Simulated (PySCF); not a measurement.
Gas-phase reaction: 2 SnO2 + 2 N = Sn2O2 + 2 NO

Energies from PySCF (xtb for GFN2), thermal terms from the rigid-rotor harmonic-oscillator model, ideal gas at 1 bar. † marks an energy on the PBE0/def2-TZVP geometry and frequencies; other levels use their own. Open shells (unrestricted): N (multiplicity 4), NO (multiplicity 2); the rest are closed-shell singlets. GFN2 has no spin-polarisation term. Spin-orbit splitting is ignored; it lowers the true energy and changes the entropy of NO. B3LYP is the form with VWN-RPA correlation. Sn: scalar-relativistic def2 core potential, no spin-orbit coupling. SnO2, Sn2O2: computed as isolated molecules; such fragments, hydroxides, amides, oligomers or adducts are transient or little studied in the gas.

GFN2-xTB gives ΔH°(298 K) = -1427 kJ.

What do PBE0/def2-TZVP, B3LYP/def2-TZVP†, M06-2X/def2-TZVP† give?

PBE0/def2-TZVP: -1122 kJ; B3LYP/def2-TZVP†: -1116 kJ; M06-2X/def2-TZVP†: -1137 kJ. For scale, ΔH°(298 K) is -1427 kJ at this level, -1158 kJ at ωB97M-V/def2-TZVP†, and runs from -1427 to -877 kJ over the 18 levels computed († marks an energy on the PBE0/def2-TZVP geometry).
